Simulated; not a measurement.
# Deformation potentials of CF (chair-type functionalised monolayer) by GW

Wanted: gap changes of CF (chair-type functionalised monolayer) under several strains (per length; ions relaxed at each).

Calculated with an electronic-structure code; a semilocal functional, HSE06 and G0W0, plane waves, PAW.

## (1) Starting point

The cell holds 4 atoms: 2 C and 2 F. Cell: a = 2.606 Å, b = 2.606 Å, c = 29.700 Å, α = 90.0°, β = 90.0°, γ = 120.0°. Vacuum lies along c.

Structure file:

```cif
data_structure
_symmetry_space_group_name_H-M 'P 1'
_symmetry_Int_Tables_number 1
_cell_length_a 2.6060
_cell_length_b 2.6060
_cell_length_c 29.7000
_cell_angle_alpha 90.000
_cell_angle_beta 90.000
_cell_angle_gamma 120.000
_cell_volume 174.68
loop_
_atom_site_label
_atom_site_type_symbol
_atom_site_fract_x
_atom_site_fract_y
_atom_site_fract_z
_atom_site_occupancy
C1 C 0.33333 0.66667 0.50829 1
C2 C 0.66667 0.33333 0.49171 1
F3 F 0.33333 0.66667 0.55451 1
F4 F 0.66667 0.33333 0.44549 1
```

The start is a generated structure, not a measured one. The Coulomb interaction is cut off across the vacuum.

## (2) Unstrained: relaxing the ions

A relaxation at this level of theory: leftover forces would pass straight into the levels.

This step: DFT, PBE, plane waves, PAW; PAW set soft_1.

File input.yaml:

```yaml
crystal:
  lattice:
    - [2.6060459717, 0.0, 0.0]
    - [-1.3030229859, 2.2569020149, 0.0]
    - [0.0, 0.0, 29.7]
  atoms:
    - { symbol: C, position: [0.3333333333, 0.6666666667, 0.5082876469] }
    - { symbol: C, position: [0.6666666667, 0.3333333333, 0.4917123531] }
    - { symbol: F, position: [0.3333333333, 0.6666666667, 0.5545079199] }
    - { symbol: F, position: [0.6666666667, 0.3333333333, 0.4454920801] }
  periodic: [true, true, false]
kpoints:
  mp_grid: { grid: [9, 9, 1] }
hamiltonian:
  xc: pbe
  pseudopotentials: { kind: paw, paw: { folder: soft_1 } }
scf:
  occupations: { method: fermi_dirac, width: 0.02 }
relax:
  f_tol: 0.01
```

Command:

```sh
dft run input.yaml --threads 4 --pin off --max-ram 17510MiB --backend cpu --events-out ev --progress --plain --runs-dir out
```

Numbers of over 12 decimals in the logs are rounded to 6 here.

Log:

```text
Engine: dft, aarch64-unknown-linux-gnu
Pseudopotentials: kind: paw
Pseudopotential: C, paw, valence charge 4, recommended cutoff 420 eV (normal), soft_1/C.paw
Pseudopotential: F, paw, valence charge 7, recommended cutoff 420 eV (normal), soft_1/F.paw
Functional definition: PBE
  parameter kappa = 0.804
  parameter beta = 0.066725
  exchange = pbe_x(kappa = kappa, mu = beta*pi^2/3)
  correlation = pbe_c(beta = beta)
Crystal: 4 atoms, lattice volume = 174.683 Å³
Basis set: ecut = 420 eV, 3513 PW (Γ), exchange–correlation on 36×36×400 points (8 copies of the dense FFT grid, shifted against one another)
Bands: 15, of which v1, the nominal top of the filled ones, is band 11 counted from 1 (10 counted from 0)
Symmetry: 12 space group operations
Space group: P-3m1 (ITA 164), of the structure as read, at distance tolerance 5.6e-5 Å
k-points: 12 of 81
Non-local potential: C, projectors of the file, l = 0: 2, l = 1: 2, l = 2: 1
Non-local potential: F, projectors of the file, l = 0: 2, l = 1: 2, l = 2: 1
PAW form: soft (Blöchl's): semilocal exchange-correlation on the pseudo side does not see the compensation charge
PAW one-centre angular grid: C, 110 points (default); XC on 64 Gauss nodes
PAW one-centre angular grid: F, 110 points (default); XC on 64 Gauss nodes
Initial density: superposition of atomic densities (neutral atoms: chi_scale 0, normalization atom)
Initial wavefunctions: pseudopotential atomic-orbital guess
Functional: x = pbe(κ = 0.804, μ = 0.219515), c = pbe(β = 0.066725)
SCF iter   1: F=—  HF=-2117.070482 eV  |F-HF|=—  |Δ(HF+E_count)|=         —  Δρ=5.68e-2  dr2=2.57e0  ethr=3.10e-3  ⟨swp⟩=9.9  Hψ=1471  notcnv=0
preconditioner: auto → Resta (q_TF=auto, 1.932 Å⁻¹)  ε∞=1.5  [insulator: Δε(μ)=3.714 eV  Ē_g=18.723 eV  σ=0.020 eV  W_gap=1.00  n_scr=18 (ndim 8)  ℏωp=13.2 eV  f_vac=0.794  D(μ)=0.00/eV (n_scr^D=0)  ε∞_Penn≈1.5  vacuum switching on, ρ_ref=2.5e-2 e/Å³]
SCF iter   2: F=—  HF=-2116.419649 eV  |F-HF|=—  |Δ(HF+E_count)|=   6.51e-1  Δρ=2.67e-2  dr2=4.74e-1  ethr=3.10e-3  ⟨swp⟩=3.2  Hψ=504  notcnv=0
SCF iter   3: F=—  HF=-2116.337195 eV  |F-HF|=—  |Δ(HF+E_count)|=   8.25e-2  Δρ=1.11e-2  dr2=1.19e-1  ethr=2.15e-3  ⟨swp⟩=3.8  Hψ=527  notcnv=0
SCF iter   4: F=—  HF=-2116.318264 eV  |F-HF|=—  |Δ(HF+E_count)|=   1.89e-2  Δρ=1.42e-3  dr2=1.35e-3  ethr=5.43e-4  ⟨swp⟩=3.5  Hψ=477  notcnv=0
SCF iter   5: F=—  HF=-2116.318610 eV  |F-HF|=—  |Δ(HF+E_count)|=   3.46e-4  Δρ=2.05e-4  dr2=3.24e-5  ethr=6.15e-6  ⟨swp⟩=3.1  Hψ=473  notcnv=0
SCF iter   6: F=-2116.318625 eV  HF=-2116.318623 eV  |F-HF|=2.56e-6  |Δ(HF+E_count)|=   1.28e-5  Δρ=4.55e-5  dr2=1.35e-6  ethr=1.14e-8  ⟨swp⟩=7.4  Hψ=988  notcnv=0
SCF 1 converged in 6 iterations: F = -2116.318625 eV  dr2 = 1.35e-6
[...]
relax step   1: F+E_penalty+E_count = -2116.31862539 eV  Δ(F+E_penalty+E_count) = +0.000e0 eV  max|allowed force component| = 5.778e-4 eV/Å  Δτ_max = 0.0000 Å  (6 SCF iters, dr2 threshold 2.50e-6 eV, accepted)
[...]
SCF 2 converged in 4 iterations: F = -2116.318626 eV  dr2 = 2.47e-9
relax step   2: F+E_penalty+E_count = -2116.31862573 eV  Δ(F+E_penalty+E_count) = -3.476e-7 eV  max|allowed force component| = 4.296e-4 eV/Å  Δτ_max = 0.0000 Å  (4 SCF iters, accepted)
SCF converged after 4 iterations
Free energy (F): -2116.318626 eV
Harris-Foulkes:  -2116.318626 eV  (|F-HF|=6.62e-10)
Internal energy: -2116.318626 eV  (E = F + TS)
E sigma→0 (E₀):  -2116.318626 eV
Fermi energy:    -6.105397 eV
--- Per-component energies (eV) ---
  E_band       = -382.034096
  E_kinetic    = 568.522709
  E_local      = -44928.323019  (includes V_loc(G=0)·N_el)
  E_nonlocal   = 219.964474
  E_hartree    = 22114.640591
  E_xc         = -246.456895
  E_vxc        = -311.484283  (∫ρ·V_xc dr)
  E_paw        = -608.925264  (= ΣΔE_a)
  E_vpaw       = -159.999131  (= ΣTr[D̂ρ^β])
  E_aug_tail   = 0.001465  (compensation charges beyond the density's cutoff)
  E_ewald      = 20764.257315
  E_smearing   = -0.000000  (= −TS)
  E_closure    = -0.000000  (closes the sum)
  Σ components = -2116.318626   (vs F -2116.318626, Δ=0.00e0)
--- Forces (eV/Å), atoms counted from 1 ---
  atom   1  C      0.00000000    -0.00000000    -0.00042960
  atom   2  C      0.00000000     0.00000000     0.00042960
  atom   3  F      0.00000000     0.00000000     0.00039090
  atom   4  F     -0.00000000    -0.00000000    -0.00039090
  max |Σ_I F_I| component: 7.63e-17 eV/Å
--- Relaxed structure (2 steps of the walk, 2 accepted, 0 SCFs on fresh bases) ---
  F+E_penalty+E_count = -2116.31862573 eV   max|allowed force component| = 4.296e-4 eV/Å
  cell:  # Å, volume = 174.6832 Å³
    - [2.606046, 2.8867543793796924e-11, 0.0]
    - [-1.303023, 2.256902, 0.0]
    - [0.0, 0.0, 29.7]
  atoms:
    - { symbol: C, position: [0.333333, 0.666667, 0.5082876469] }
    - { symbol: C, position: [0.666667, 0.333333, 0.4917123531] }
    - { symbol: F, position: [0.333333, 0.666667, 0.5545079199] }
    - { symbol: F, position: [0.666667, 0.333333, 0.445492] }
```

Elapsed: 0.82 s, on 4 threads of Arm Neoverse V2, shared host; peak memory 0.38 GiB; 2.7 s of CPU time.

No atom moved by 0.005 Å in the relaxation.

## (3) Unstrained: PBE

Changes to input.yaml since step 2:

```diff
@@ -13,2 +13,5 @@
   mp_grid: { grid: [9, 9, 1] }
+  band_path:
+    path: [[0.0, 0.0, 0.0], [0.5, 0.0, 0.0], [0.3333333333, 0.3333333333, 0.0]]
+    npoints: 1
 hamiltonian:
@@ -18,3 +21,6 @@
   occupations: { method: fermi_dirac, width: 0.02 }
-relax:
-  f_tol: 0.01
+  n_extra_bands: 5
+output:
+  eigenvalues: true
+  forces: true
+  stress: true
```

Log:

```text
[...]
Crystal: 4 atoms, lattice volume = 174.683 Å³
Basis set: ecut = 420 eV, 3513 PW (Γ), exchange–correlation on 36×36×400 points (8 copies of the dense FFT grid, shifted against one another)
Bands: 16, of which v1, the nominal top of the filled ones, is band 11 counted from 1 (10 counted from 0)
Symmetry: 12 space group operations
[...]
k-points: 12 of 81
[...]
SCF iter   1: F=—  HF=-2117.070071 eV  |F-HF|=—  |Δ(HF+E_count)|=         —  Δρ=5.68e-2  dr2=2.57e0  ethr=3.10e-3  ⟨swp⟩=9.2  Hψ=1484  notcnv=0
[...]
SCF iter   7: F=-2116.318626 eV  HF=-2116.318626 eV  |F-HF|=1.74e-8  |Δ(HF+E_count)|=   2.73e-6  Δρ=5.66e-6  dr2=2.27e-8  ethr=4.55e-10  ⟨swp⟩=18.3  Hψ=1509  notcnv=0
SCF 1 converged in 7 iterations: F = -2116.318626 eV  dr2 = 2.27e-8
[...]
NSCF: frozen V_eff on 3 k-points
SCF converged after 7 iterations
Free energy (F): -2116.318626 eV
[...]
Internal energy: -2116.318626 eV  (E = F + TS)
E sigma→0 (E₀):  -2116.318626 eV
Fermi energy:    -6.105171 eV
[...]
--- Forces (eV/Å), atoms counted from 1 ---
  atom   1  C      0.00000000    -0.00000000    -0.00051395
  atom   2  C      0.00000000     0.00000000     0.00051395
  atom   3  F      0.00000000     0.00000000     0.00047745
  atom   4  F     -0.00000000    -0.00000000    -0.00047745
  max |Σ_I F_I| component: 3.93e-17 eV/Å
--- 2D stress c σ (N/m, compression-positive) ---
        0.010332       0.000000       0.000000
        0.000000       0.010332       0.000000
        0.000000       0.000000       0.000000
  P = ½ c Tr σ = 0.0103 N/m
--- Band table (eV; the first three rows and the last of 12) ---
  k-point 0: bands = [... 7 lower, -10.8197, -10.8197, -7.7143, -7.7143, -4.5099, -0.3514, -0.3514, -0.2870, ... 1 higher]
  k-point 1: bands = [... 7 lower, -11.0282, -10.8646, -8.4708, -7.9883, -3.9188, -0.2984 (-0.2984°), 0.0871 (0.0821°), 0.2592, ... 1 higher]
  k-point 2: bands = [... 7 lower, -11.5142, -10.9955, -9.8370, -8.4922, -3.0511, -0.0636 (-0.0636°), 1.0757 (1.0731°), 1.3852, ... 1 higher]
  k-point 11: bands = [... 7 lower, -12.7241, -11.3605, -11.3605, -10.6861, 1.2058, 1.2058, 3.2444, 4.6714, ... 1 higher]
  ° read free of the cell's end (the report's vacuum.weakly_bound_levels)
```

Run time: 0.95 s. Hardware: 4 threads; peak memory 0.39 GiB.

Reading the cycles: dr2 is the Hartree energy of the density residual (eV), the measure of convergence; HF is the Harris–Foulkes estimate of the energy, which meets the free energy F at convergence.

This step gave:

* gap: 3.204 eV
* valence top at: Γ
* conduction bottom at: Γ
* least direct gap: 3.204 eV
* cell height: 29.7 Å
* thickness between outer atoms: 3.238 Å
* ionisation potential (top face): 7.714 eV
* electron affinity (top face): 4.510 eV

The gap is direct, at Γ.

## (4) Unstrained: G0W0

Now the one-shot GW correction: screening in the RPA, then the self-energy of the levels asked for. This step takes PAW set soft_1 files.

This step: G0W0 on PBE, plane waves, PAW; PAW set soft_1.

input.yaml, the sections that differ from step 3:

```yaml
kpoints:
  mp_grid: { grid: [6, 6, 1] }
scf:
  occupations: { method: fixed }
gw:
  n_empty_bands: 184
  ecut_chi: 60.0
  qp_bands: [v2, c2]
  qp_kpoints: band_edges
  screening: { model: contour_deformation }
# crystal, hamiltonian: as in step 3
# output: removed
```

Log:

```text
[...]
Crystal: 4 atoms, lattice volume = 174.683 Å³
Basis set: ecut = 420 eV, 3513 PW (Γ)
Bands: 15, of which v1, the nominal top of the filled ones, is band 11 counted from 1 (10 counted from 0)
Symmetry: 12 space group operations
[...]
k-points: 7 of 36
[...]
SCF iter   1: F=—  HF=-2117.065309 eV  |F-HF|=—  |Δ(HF+E_count)|=         —  Δρ=5.68e-2  dr2=2.57e0  ethr=3.10e-3  ⟨swp⟩=6.4  Hψ=650  notcnv=0  defer=13
[...]
SCF iter   7: F=-2116.313865 eV  HF=-2116.313865 eV  |F-HF|=7.03e-9  |Δ(HF+E_count)|=   2.15e-6  Δρ=4.77e-6  dr2=1.35e-8  ethr=4.55e-10  ⟨swp⟩=12.7  Hψ=654  notcnv=0
SCF 1 converged in 7 iterations: F = -2116.313865 eV  dr2 = 1.35e-8
[...]
G₀W₀ screening: q 1/7
[... further progress lines ...]
SCF converged after 7 iterations
Free energy (F): -2116.313865 eV
[...]
Internal energy: -2116.313865 eV  (E = F + TS)
E sigma→0 (E₀):  -2116.313865 eV
Fermi energy:    -7.713537 eV
[...]
--- Band table (eV; the first three rows and the last of 7) ---
  k-point 0: bands = [... 7 lower, -10.8199, -10.8199, -7.7135, -7.7135, -4.5095, -0.3502, -0.3502, -0.3020]
  k-point 1: bands = [... 7 lower, -11.2561, -10.9215, -9.1434, -8.2395, -3.4544, -0.2101 (-0.2101°), 0.4932, 0.7227]
  k-point 2: bands = [... 7 lower, -11.9810, -11.1567, -11.0242, -8.8945, -2.5429, 0.3999, 2.0915, 3.0509]
  k-point 6: bands = [... 7 lower, -12.7242, -11.3606, -11.3606, -10.6861, 1.2068, 1.2068, 3.2454, 4.6727]
  ° read free of the cell's end (the report's vacuum.weakly_bound_levels)
--- G₀W₀: contour deformation, 6 samples at zero and on the imaginary axis and 2 off it, 36 q-points, 184 empty bands' worth ---
  eigenvalues of the whole cell's RPA ε∞ on this k-mesh (on a slab, of 1 + 4πα/V) = 1.1137, 1.4269, 1.4269; static W/v taken at q = 0 is 0.783942
  gw.qp_kpoints: band_edges: 5 of 7 stored k-points solved, in 1 pass; an edge of the gap read off the rows below is read off those points alone
    valence top: of the k-points left out ik 4 came nearest to being solved in a further pass, in band 11 (counted from 1, as in the quasiparticle table): it holds the edge there only if its correction is more favourable than any solved in that band by at least 1.508 eV; those differ by 1.020 eV
    conduction bottom: of the k-points left out ik 4 came nearest to being solved in a further pass, in band 12 (counted from 1, as in the quasiparticle table): it holds the edge there only if its correction is more favourable than any solved in that band by at least 2.382 eV; those differ by 0.791 eV
  `?` marks the rows in doubt; gw_qp.tsv's column doubts and the gw_qp event give each row's grounds
    ik  band        ε_KS         Σx   Σc(E_QP)       V_xc       Z   E_QP_lin       E_QP  E_QP is
     0    10     -7.7135   -25.6210     3.1929   -21.1049  0.8312    -9.0521    -9.0366  root
     0    11     -7.7135   -25.6210     3.1929   -21.1049  0.8312    -9.0521    -9.0366  root
     0    12     -4.5095   -10.9705    -3.4596   -16.6123  0.8514    -2.2810    -2.3274  root
     0    13     -0.3502   -10.2750    -4.0677   -16.8806  0.8360     2.2720     2.1876  root
     1    10     -9.1434   -27.8612     4.0920   -21.9542  0.8202   -10.9966   -10.9584  root
     1    11     -8.2395   -26.9137     3.6323   -21.7348  0.8268    -9.8095    -9.7860  root
     1    12     -3.4544   -11.3143    -3.5939   -17.2260  0.8466    -1.0768    -1.1366  root
     1    13     -0.2101    -8.8544    -3.7278   -14.8138  0.8490     2.0755     2.0215  root
[...]
3    10    -11.2782   -32.5360     5.9084   -24.0765  0.7966   -13.9455   -13.8292  root ?
     3    11     -9.1323   -29.0499     4.4171   -22.7055  0.8187   -11.1036   -11.0597  root
     3    12     -2.2818    -8.8096    -4.0042   -14.9230  0.8453    -0.1253    -0.1726  root
     3    13      1.0079   -12.7359    -4.7334   -20.2786  0.8231     3.9585     3.8172  root ?
     6    10    -11.3606   -30.6591     5.3778   -22.8716  0.8024   -13.8683   -13.7703  root
     6    11    -10.6861   -29.6536     5.0833   -22.2275  0.8071   -13.1145   -13.0288  root
     6    12      1.2068   -11.8972    -5.0077   -19.8052  0.8173     4.2804     4.1071  root ?
     6    13      1.2068   -11.8972    -5.0077   -19.8052  0.8173     4.2804     4.1071  root ?
```

It took 12 s on 4 threads; peak memory 0.75 GiB; 43 s of CPU time.

Numbers from this step:

| Quantity | Value |
| --- | --- |
| bands summed | 195 |
| plane waves in the screening matrix | 199 |
| q-points in the mesh | 36 |
| G0W0 gap on the mesh | 6.709 eV |
| k of the valence top | 0, 0, 0 |
| k of the conduction bottom | 0, 0, 0 |
| starting gap on the mesh | 3.204 eV |
| Z at the valence top | 0.8312 |
| Z at the conduction bottom | 0.8514 |
| least direct G0W0 gap on the computed points | 6.709 eV |

The gap on the mesh goes from 3.20 eV to 6.71 eV, a correction of +3.51 eV. Between the two edge states, bare exchange in place of the xc potential would open the gap by 10.16 eV, and correlation takes back 6.65 eV.

## (5) Unstrained: excitons

Light makes an electron and a hole together. The Bethe-Salpeter equation adds their screened attraction and their exchange, in a window of bands around the gap. The screening is rebuilt for this mesh, statically, with 82 empty bands and 90 eV, which need not match the G0W0 run that gave the shift.

This step: Bethe-Salpeter equation with static RPA screening on PBE, plane waves, PAW; PAW set soft_1.

input.yaml, the sections that differ from step 4:

```yaml
kpoints:
  mp_grid: { grid: [12, 12, 1] }
gw:
  n_empty_bands: 82
  ecut_chi: 90
  qp_bands: [v1, c1]
  qp_kpoints: []
  bse:
    transition_bands: [v2, c2]
    qp_source: scissors
    spin: singlet
    broadening: 0.05
    e_max: 9
    de: 0.1
    n_excitons: 12
    scissors: 3.505
# crystal, hamiltonian, scf: as in step 4
```

Log:

```text
[...]
Crystal: 4 atoms, lattice volume = 174.683 Å³
Basis set: ecut = 420 eV, 3513 PW (Γ)
Bands: 15, of which v1, the nominal top of the filled ones, is band 11 counted from 1 (10 counted from 0)
Symmetry: 12 space group operations
[...]
k-points: 19 of 144
[...]
SCF iter   1: F=—  HF=-2117.070115 eV  |F-HF|=—  |Δ(HF+E_count)|=         —  Δρ=5.68e-2  dr2=2.57e0  ethr=3.10e-3  ⟨swp⟩=6.4  Hψ=1766  notcnv=0  defer=33
[...]
SCF iter   7: F=-2116.318823 eV  HF=-2116.318823 eV  |F-HF|=1.79e-8  |Δ(HF+E_count)|=   2.31e-6  Δρ=4.79e-6  dr2=1.87e-8  ethr=4.55e-10  ⟨swp⟩=13.8  Hψ=1786  notcnv=0
SCF 1 converged in 7 iterations: F = -2116.318823 eV  dr2 = 1.87e-8
[...]
G₀W₀ screening: q 1/19
[... further progress lines ...]
BSE kernel: spin channel 1/1
BSE solve: spin channel 1/1
SCF converged after 7 iterations
Free energy (F): -2116.318823 eV
[...]
k-point 2: bands = [... 7 lower, -11.2559, -10.9213, -9.1438, -8.2401, -3.4547, -0.2110 (-0.2110°), 0.4933, 0.7227]
  k-point 18: bands = [... 7 lower, -12.7240, -11.3604, -11.3604, -10.6860, 1.2060, 1.2060, 3.2444, 4.6714]
  ° read free of the cell's end (the report's vacuum.weakly_bound_levels)
--- G₀W₀: static screening alone, 144 q-points, 82 empty bands' worth ---
[...]
no quasiparticle row is asked (gw.qp_kpoints: []): no self-energy is formed
--- BSE, the full Hamiltonian: transition bands 10..13 (1-based), QP source scissors Δ = 3.5050 eV, η = 0.0500 eV ---
  direct gap over the transition bands E_g = 6.7097 eV
  independent-particle ε₂ (isotropic): the first peak in photon energy that reaches 0.5 of the largest value on the photon grid stands at 6.7000 eV
  singlet: D = 582 transitions (at most N_k N_v N_c = 144·3·3), matrices of 0.45 MB by symmetry, their asymmetry as assembled 1.18e-12
    solver: dense (582 poles)
    ε₂ (isotropic): the first peak in photon energy that reaches 0.5 of the largest value on the photon grid stands at 4.8000 eV
    lowest excitons Ω (binding E_g − Ω): Ω1 = 4.7760 eV (1.9336 eV) Ω2 = 4.7760 eV (1.9336 eV) Ω3 = 5.7581 eV (0.9515 eV)
[key lines of the parts left out:]
Fermi energy:    -7.714322 eV
```

Wall time 29 s (4 threads); peak memory 0.75 GiB.

This step gave:

* lowest singlet exciton: 4.776 eV
* binding of the lowest state below the direct gap: 1.934 eV
* first strong exciton (over a fiftieth of the strongest listed): 4.776 eV
* direct gap of the transition levels: 6.710 eV
* transitions in the window: 582

The lowest singlet stands at 4.776 eV, 1.934 eV under the least direct gap on its mesh.

[end of part 1 of 4]

[Paths, hosts, dates, memory and timing lines, banners, echoed tables and standing remarks are left out of the program output.]

[Logs are printed without paths, hosts, clocks, repeated set-up lines and the standing remarks that a program may print on its own settings, such as how far it seeks lower states.]

[Runs of the session that timed out or met a known fault of the program may be left out.]

[Cells called generated may have been cut or substituted from an entry of the Crystallography Open Database or the Materials Project.]

[Hosts, paths, dates, database ids (printed as entryN), source tags and the programs' standing remarks are cut or masked in the printed files.]
